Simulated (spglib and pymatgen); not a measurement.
# Y₃AlNiS₇ in P6₃

Space group P6₃ (No. 173); a = 9.5390 Å, b = 9.5390 Å, c = 6.1681 Å, α = 90.00°, β = 90.00°, γ = 120.00°

```
atom  site  symmetry       x       y       z
----  ----  --------  ------  ------  ------
Y       6c         1  0.3756  0.2248  0.2224
Al      2b       3..  0.3333  0.6667  0.1535
Ni      2a       3..  0.0000  0.0000  0.0511
S       6c         1  0.0976  0.2314  0.3179
S       6c         1  0.5185  0.0893  0.4960
S       2b       3..  0.6667  0.3333  0.0143
```

The cell is strained by +2 % along [100]; perpendicular directions and fractional coordinates are kept.

Question: Which space group has the crystal after this change?

Answer: Monoclinic, point group 2 (order 2, from 6), Pearson symbol mP24. Sites in one of the equivalent settings:

Space group P2₁ (No. 4); a = 9.5871 Å, b = 6.1681 Å, c = 9.5871 Å, α = 90.00°, β = 119.01°, γ = 90.00°

```
atom  site  symmetry       x       y       z
----  ----  --------  ------  ------  ------
Y       2a         1  0.2248  0.2776  0.8492
Y       2a         1  0.3756  0.7776  0.2248
Y       2a         1  0.1508  0.2776  0.3756
Al      2a         1  0.6667  0.3465  0.3333
Ni      2a         1  0.0000  0.4489  0.0000
S       2a         1  0.8662  0.1821  0.0976
S       2a         1  0.2314  0.1821  0.1338
S       2a         1  0.0976  0.6821  0.2314
S       2a         1  0.0893  0.0040  0.5708
S       2a         1  0.5185  0.5040  0.0893
S       2a         1  0.4292  0.0040  0.5185
S       2a         1  0.3333  0.4857  0.6667
```

Coordinates from mp-1190741 of the Materials Project (computed, not measured). (spglib and pymatgen; tolerance 0.01 Å.)
